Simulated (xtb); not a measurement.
Job for xtb: GFN2-xTB on C2H6BBr (SMILES CCBBr), a point of a torsion scan.

```
$ xtb mol.xyz --gfn 2 --opt vtight --chrg 0 --uhf 0 --input xcontrol
10

C     -0.80833791     0.70464021    -0.03046425
C     -0.27239674    -0.70991361    -0.18594909
B      1.23145595    -0.67332772     0.34134784
Br     2.60847048    -1.19585870    -1.03226590
H     -0.60300222     1.12970566     0.96453758
H     -1.89897505     0.68444742    -0.18826019
H     -0.34364150     1.36194087    -0.79317555
H     -0.22454672    -0.88859119    -1.28926041
H     -0.89143254    -1.44055282     0.34331588
H      1.49700066     0.21812012     1.08614837
$constrain
  force constant=1.0
  dihedral: 1,2,3,4,240.0
$end
```

Output:

```
[...]
           -------------------------------------------------
          |                Calculation Setup                |
           -------------------------------------------------



           -------------------------------------------------
          |                 G F N 2 - x T B                 |
           -------------------------------------------------

        Reference                      10.1021/acs.jctc.8b01176
      * Hamiltonian:
        H0-scaling (s, p, d)           1.850000    2.230000    2.230000
        zeta-weighting                 0.500000
      * Dispersion:
        s8                             2.700000
        a1                             0.520000
        a2                             5.000000
        s9                             5.000000
      * Repulsion:
        kExp                           1.500000    1.000000
        rExp                           1.000000
      * Coulomb:
        alpha                          2.000000
        third order                    shell-resolved
        anisotropic                    true
        a3                             3.000000
        a5                             4.000000
        cn-shift                       1.200000
        cn-exp                         4.000000
        max-rad                        5.000000


          ...................................................
          :                      SETUP                      :
          :.................................................:
          :  # basis functions                  28          :
          :  # atomic orbitals                  27          :
          :  # shells                           15          :
          :  # electrons                        24          :
          :  max. iterations                   250          :
          :  Hamiltonian                  GFN2-xTB          :
          :  restarted?                      false          :
          :  GBSA solvation                  false          :
          :  PC potential                    false          :
          :  electronic temp.          300.0000000     K    :
          :  accuracy                    1.0000000          :
          :  -> integral cutoff          0.2500000E+02      :
          :  -> integral neglect         0.1000000E-07      :
          :  -> SCF convergence          0.1000000E-05 Eh   :
          :  -> wf. convergence          0.1000000E-03 e    :
          :  Broyden damping             0.4000000          :
          :  net charge                          0          :
          :  unpaired electrons                  0          :
          ...................................................

 iter      E             dE          RMSdq      gap      omega  full diag
   1    -12.5091834 -0.125092E+02  0.707E+00    5.38       0.0  T
   2    -12.4947248  0.144586E-01  0.717E+00    1.25       1.0  T
   3    -12.7452968 -0.250572E+00  0.378E+00    3.58       1.0  T
   4    -12.7757496 -0.304528E-01  0.158E+00    3.07       1.0  T
   5    -12.7668582  0.889141E-02  0.106E+00    3.44       1.0  T
   6    -12.7766902 -0.983205E-02  0.512E-01    3.03       1.0  T
   7    -12.7769264 -0.236193E-03  0.265E-01    2.97       1.0  T
   8    -12.7765872  0.339208E-03  0.303E-01    2.89       1.0  T
   9    -12.7769805 -0.393330E-03  0.174E-01    2.95       1.0  T
  10    -12.7770257 -0.452154E-04  0.833E-02    2.97       1.0  T
  11    -12.7770669 -0.411023E-04  0.122E-02    3.00       2.6  T
  12    -12.7770678 -0.994225E-06  0.223E-03    3.00      14.2  T
  13    -12.7770679 -0.505971E-07  0.896E-04    3.00      35.3  T
  14    -12.7770679 -0.277623E-08  0.197E-04    3.00     160.1  T

   *** convergence criteria satisfied after 14 iterations ***

         #    Occupation            Energy/Eh            Energy/eV
      -------------------------------------------------------------
         1        2.0000           -0.8277725             -22.5248
       ...           ...                  ...                  ...
         6        2.0000           -0.4906568             -13.3515
         7        2.0000           -0.4839980             -13.1703
         8        2.0000           -0.4639688             -12.6252
         9        2.0000           -0.4486192             -12.2075
        10        2.0000           -0.4385945             -11.9348
        11        2.0000           -0.4227996             -11.5050
        12        2.0000           -0.4054228             -11.0321 (HOMO)
        13                         -0.2950494              -8.0287 (LUMO)
        14                         -0.1200531              -3.2668
        15                          0.0334473               0.9101
        16                          0.0394460               1.0734
        17                          0.0439219               1.1952
       ...                                ...                  ...
        27                          0.4668403              12.7034
      -------------------
[...]
       :::::::::::::::::::::::::::::::::::::::::::::::::::::
         ::                     SUMMARY                     ::
         :::::::::::::::::::::::::::::::::::::::::::::::::::::
         :: total energy             -12.685216864193 Eh    ::
         :: gradient norm              0.000071092433 Eh/a0 ::
         :: HOMO-LUMO gap              3.676297914620 eV    ::
         ::.................................................::
         :: SCC energy               -12.815534298950 Eh    ::
         :: -> isotropic ES            0.027930572765 Eh    ::
         :: -> anisotropic ES          0.000927874454 Eh    ::
         :: -> anisotropic XC         -0.008114605762 Eh    ::
         :: -> dispersion             -0.004978449564 Eh    ::
         :: repulsion energy           0.130316619448 Eh    ::
         :: add. restraining           0.000000815309 Eh    ::
         :: total charge               0.000000000000 e     ::
         :::::::::::::::::::::::::::::::::::::::::::::::::::::

           -------------------------------------------------
          |                Property Printout                |
           -------------------------------------------------

    * Orbital Energies and Occupations

         #    Occupation            Energy/Eh            Energy/eV
      -------------------------------------------------------------
         1        2.0000           -0.8362473             -22.7554
         2        2.0000           -0.6230426             -16.9539
         3        2.0000           -0.5813551             -15.8195
         4        2.0000           -0.5329884             -14.5034
         5        2.0000           -0.5166329             -14.0583
         6        2.0000           -0.4992821             -13.5862
         7        2.0000           -0.4832599             -13.1502
         8        2.0000           -0.4701817             -12.7943
         9        2.0000           -0.4481283             -12.1942
        10        2.0000           -0.4464279             -12.1479
        11        2.0000           -0.4369725             -11.8906
        12        2.0000           -0.4093930             -11.1401 (HOMO)
        13                         -0.2742915              -7.4639 (LUMO)
        14                         -0.0870077              -2.3676
        15                          0.0303506               0.8259
        16                          0.0334615               0.9105
        17                          0.0342628               0.9323
        18                          0.0750078               2.0411
        19                          0.1153424               3.1386
        20                          0.1424570               3.8765
        21                          0.1555313               4.2322
        22                          0.1725066               4.6941
        23                          0.1955028               5.3199
       ...                                ...                  ...
        27                          0.8092931              22.0220
      -------------------------------------------------------------
                  HL-Gap            0.1351015 Eh            3.6763 eV
             Fermi-level           -0.3418422 Eh           -9.3020 eV

     #   Z          covCN         q      C6AA      α(0)
     1   6 C        3.750    -0.095    22.383     6.747
     2   6 C        3.741    -0.137    23.223     6.875
     3   5 B        2.689     0.324    16.781     6.879
     4  35 Br       0.870    -0.184   189.992    22.224
     5   1 H        0.925     0.033     2.547     2.496
     6   1 H        0.925     0.041     2.434     2.439
     7   1 H        0.925     0.033     2.550     2.497
     8   1 H        0.924     0.038     2.470     2.458
     9   1 H        0.924     0.043     2.405     2.425
    10   1 H        0.938    -0.096     5.402     3.634

 Mol. C6AA /au·bohr⁶  :       1411.471495
 Mol. C8AA /au·bohr⁸  :      49258.729307
 Mol. α(0) /au        :         58.674844


Wiberg/Mayer (AO) data.
largest (>0.10) Wiberg bond orders for each atom

 ---------------------------------------------------------------------------
     #   Z sym  total        # sym  WBO       # sym  WBO       # sym  WBO
 ---------------------------------------------------------------------------
     1   6 C    3.996 --     2 C    0.991     7 H    0.990     5 H    0.989
                             6 H    0.986
     2   6 C    3.983 --     3 B    1.056     1 C    0.991     8 H    0.979
                             9 H    0.947
     3   5 B    3.278 --     4 Br   1.170     2 C    1.056    10 H    0.977
     4  35 Br   1.202 --     3 B    1.170
     5   1 H    0.999 --     1 C    0.989
     6   1 H    0.998 --     1 C    0.986
     7   1 H    0.999 --     1 C    0.990
     8   1 H    0.999 --     2 C    0.979
     9   1 H    0.998 --     2 C    0.947
    10   1 H    0.991 --     3 B    0.977
 ---------------------------------------------------------------------------

Topologies differ in total number of bonds
Writing topology from bond orders to xtbtopo.mol

molecular dipole:
                 x           y           z       tot (Debye)
 q only:       -0.511       0.122       0.252
   full:       -1.209       0.359       0.827       3.835
molecular quadrupole (traceless):
                xx          xy          yy          xz          yz          zz
 q only:       -2.689       1.679       1.978       2.043      -1.192       0.712
  q+dip:       -7.499       6.530       4.863       9.445      -3.831       2.637
   full:       -7.926       6.051       6.053       8.573      -4.391       1.873

           -------------------------------------------------
          |                Geometry Summary                 |
           -------------------------------------------------

      molecular mass/u    :      120.7836721
   center of mass at/Å    :        1.7307870      -0.7619887      -0.6827682
  moments of inertia/u·Å² :        0.2537610E+02   0.2966551E+03   0.2978760E+03
rotational constants/cm⁻¹ :        0.6643115E+00   0.5682570E-01   0.5659278E-01

 * 9 selected distances

     #   Z          #   Z                                           value/Å
     1   6 C        2   6 C                                       1.5388843
     2   6 C        3   5 B                                       1.5771855
     3   5 B        4  35 Br                                      1.8615147 (max)
     1   6 C        5   1 H                                       1.0877889
     1   6 C        6   1 H                                       1.0874477 (min)
     1   6 C        7   1 H                                       1.0880343
Note: The following floating-point exceptions are signalling: IEEE_UNDERFLOW_FLAG IEEE_DENORMAL
normal termination of xtb
     2   6 C        8   1 H                                       1.0935165
     2   6 C        9   1 H                                       1.0958798
     3   5 B       10   1 H                                       1.1729726

 * 5 distinct bonds (by element types)

   Z      Z             #   av. dist./Å        max./Å        min./Å
   1 H    5 B           1     1.1729726     1.1729726     1.1729726
   1 H    6 C           5     1.0905335     1.0958798     1.0874477
   5 B    6 C           1     1.5771855     1.5771855     1.5771855
   6 C    6 C           1     1.5388843     1.5388843     1.5388843
   5 B   35 Br          1     1.8615147     1.8615147     1.8615147


optimized geometry written to: xtbopt.xyz


           -------------------------------------------------
          | TOTAL ENERGY              -12.685216864193 Eh   |
          | GRADIENT NORM               0.000071092433 Eh/α |
          | HOMO-LUMO GAP               3.676297914620 eV   |
           -------------------------------------------------

------------------------------------------------------------------------
------------------------------------------------------------------------
 total:
 SCF:
 ANC optimizer:
```

The run finished.

Warnings raised: the energy holds the restraint's term.

Cost: very roughly 0.07 core-seconds.
